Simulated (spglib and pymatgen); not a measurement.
A powder of Tm4CdPd is cubic.

Simulated powder pattern, Co Kα, λ = 1.79026 Å (kinematic, ideal powder, no thermal factors, no anomalous dispersion; the 18 strongest lines at most, above 1 %, up to 2θ = 90°):

```
2θ (°)  I/Imax (%)
------  ----------
33.77           27
38.11           48
40.52          100
44.29           31
46.43          5.6
54.99          3.3
56.83          5.0
57.44          2.4
61.57          8.0
64.43          2.1
66.11          9.6
66.66          2.6
68.86           43
70.49           13
74.76          3.2
83.06           16
85.62          7.6
87.15          9.6
```

Index the lines and give the lattice centring and cell parameters.

Centring F, a = b = c = 13.4332 Å, α = β = γ = 90.00°. Lines: 33.77° (331), 38.11° (422), 40.52° (511)+(333), 44.29° (440), 46.43° (531), 54.99° (444), 56.83° (551)+(711), 57.44° (640), 61.57° (553)+(731), 64.43° (800), 66.11° (733), 66.66° (644)+(820), 68.86° (660)+(822), 70.49° (555)+(751), 74.76° (911)+(753), 83.06° (933)+(755), 85.62° (10 2 0)+(862), 87.15° (951)+(773). The structure behind the pattern has space group F-43m (No. 216); the lines alone need not fix it.

Coordinates from mp-1208067 of the Materials Project (computed, not measured). Analysis: spglib and pymatgen, 0.01 Å.
